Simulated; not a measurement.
## Quick settings and what they miss: CuSnF₆ (P1, 8 atoms in the cell)

Self-consistent single point.

```xyz
8
Lattice="4.9895 0.0000 0.0000 2.3827 4.4423 0.0000 0.0201 2.7148 4.6644" Properties=species:S:1:pos:R:3 pbc="T T T"
Cu    -0.0137    -0.0007     0.0177
Sn     2.5388     1.3514     2.3181
F      5.8208     4.4760     1.1371
F      1.5595     2.6893     3.5573
F      4.2184     4.3053     3.4172
F      3.1328     2.8375     1.2452
F      0.8917     1.2736     1.1310
F      6.5336     5.8963     3.5019
```
Moments meant for the start (each program seeds them in its own way; μB, in the order of the atoms Cu Sn F F F F F F): 1.0 0.0 0.0 0.0 0.0 0.0 0.0 0.0.

Method: PBEsol, default PAW files made with PBE (plane waves).

Base settings: basis.ecutwfc = 420 eV; kpoints.mp_grid.grid = 4 5 4; kpoints.mp_grid.shift = 0.5 0.5 0.5; hamiltonian.xc = pbesol; hamiltonian.pseudopotentials = {kind: paw} (the program's default PAW files); magnetization.spin_polarized = true; scf.occupations.method = cold; scf.occupations.width = 0.05 eV.

Tight run (finer mesh or higher cutoff; not a proven limit): basis.ecutwfc: 420 eV → 590 eV; kpoints.mp_grid.grid: 4 5 4 → 6 7 6; scf.convergence.dr2_threshold: default (1e-07 eV) → 1e-09 eV; width narrowed by the program to 0.0216 eV. It gave top of the valence band (on the code's own zero) 4.67 eV; gap on the k-point mesh 0.14 eV; pressure 0.53 GPa; largest force (vector length) 1.358 eV/Å; size of the cell's spin moment 1.00 μB.

Quick runs, as changes from the base:
- A: basis.ecutwfc: 420 eV → 250 eV; kpoints.mp_grid.grid: 4 5 4 → 6 6 6; width narrowed by the program to 0.0233 eV
- B: basis.ecutwfc: 420 eV → 335 eV; kpoints.mp_grid.grid: 4 5 4 → 2 2 2; hamiltonian.xc: pbesol → lda; scf.occupations.method: cold → methfessel_paxton; scf.occupations.width: 0.05 eV → 0.2 eV [LDA (PW92)]
- C: basis.ecutwfc: 420 eV → 250 eV; kpoints.mp_grid.grid: 4 5 4 → 1 1 1; scf.occupations.method: cold → methfessel_paxton; scf.occupations.width: 0.05 eV → 0.272 eV
- D: basis.ecutwfc: 420 eV → 250 eV; kpoints.mp_grid.grid: 4 5 4 → 3 3 3; hamiltonian.xc: pbesol → lda [LDA (PW92)]

Energies are extrapolated to zero smearing width, which holds to low order in the width alone.

Dashes: energy of B, D, another energy zero.

† marks runs with another functional, U, potentials or spin treatment: their distance from the tight run is not a convergence error alone.

The count of work is k-points × plane waves × bands × iterations; it is no time. 

Pressures in the table are the program's without its Pulay estimate, at a fixed set of plane waves; the tight run's value above holds the estimate.

The starting cell comes from a database of computed structures (which also holds hypothetical and non-ambient phases and stackings), without a prior relaxation at this level. Its atoms were displaced at random from the sites of space group no. 2. With one magnetic atom in the cell only a parallel order is possible. In the base run, forces exceed 1 eV/Å. The shifted mesh does not hold Γ, so a gap read on it misses any band edge there.

```
run  energy less tight (meV/atom)  pressure less tight (GPa)  largest miss in a force vector (eV/Å)  count of work / tight
---  ----------------------------  -------------------------  -------------------------------------  ---------------------
A                          2530.6                    -154.35                                  0.480                   0.16
B†                              –                     -22.67                                  0.202                 0.0068
C                          2573.0                    -160.15                                  0.876                 0.0012
D†                              –                    -163.81                                  0.479                  0.018
```

Among the runs at the tight run's level, the energy misses run from 2530.6 to 2573.0 meV/atom.

Left out of this page: 1 run of the series outside the window shown, repeating another row's setting, or not comparable.

Keys are those of the program.
